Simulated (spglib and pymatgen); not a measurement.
Total pair distribution g(r) of the ideal crystal, all pairs weighted alike, broadened by a Gaussian of σ = 0.08 Å:

| r (Å) | g(r) |
|---|---|
| 1.9 | 0.00 |
| 2.0 | 0.20 |
| 2.1 | 1.99 |
| 2.2 | 4.63 |
| 2.3 | 2.85 |
| 2.4 | 0.54 |
| 2.5 | 0.68 |
| 2.6 | 1.80 |
| 2.7 | 1.24 |
| 2.8 | 1.50 |
| 2.9 | 1.88 |
| 3.0 | 0.54 |
| 3.1 | 0.03 |
| 3.2 | 0.00 |
| 3.3 | 0.01 |
| 3.4 | 0.19 |
| 3.5 | 0.63 |
| 3.6 | 0.44 |
| 3.7 | 0.23 |
| 3.8 | 1.41 |
| 3.9 | 2.68 |
| 4.0 | 1.19 |
| 4.1 | 0.63 |
| 4.2 | 1.40 |
| 4.3 | 1.96 |
| 4.4 | 2.06 |
| 4.5 | 1.68 |
| 4.6 | 0.91 |
| 4.7 | 0.14 |
| 4.8 | 0.02 |
| 4.9 | 0.29 |
| 5.0 | 1.18 |
| 5.1 | 1.13 |
| 5.2 | 0.95 |
| 5.3 | 1.01 |
| 5.4 | 0.70 |
| 5.5 | 0.50 |
| 5.6 | 0.46 |
| 5.7 | 1.67 |
| 5.8 | 1.75 |
| 5.9 | 1.17 |
| 6.0 | 1.36 |

**Question.** Pick the candidate that matches the pair distribution.
(A) ScF3, R-3c, hexagonal axes (No. 167), a = b = 5.7028 Å, c = 13.9601 Å, α = β = 90.00°, γ = 120.00°
(B) ScBr3, P6₃/mmc (No. 194), a = b = 9.9187 Å, c = 3.5243 Å, α = β = 90.00°, γ = 120.00°
(C) ScBe5, P6/mmm (No. 191), a = b = 4.5366 Å, c = 3.5303 Å, α = β = 90.00°, γ = 120.00°
(D) Be2C, Fm-3m (No. 225), a = b = c = 4.3245 Å, α = β = γ = 90.00°

**Answer.** C, ScBe5, P6/mmm (No. 191), a = b = 4.5366 Å, c = 3.5303 Å, α = β = 90.00°, γ = 120.00°

Other candidates: Be2C, DFT-relaxed, Materials Project mp-1569; ScF3, DFT-relaxed, Materials Project mp-1078300; ScBr3, DFT-relaxed, Materials Project mp-1186984.

The structure is the DFT-relaxed one (GGA, GGA+U or r2SCAN) of Materials Project entry mp-11277. Worked out with spglib and pymatgen to 0.01 Å.
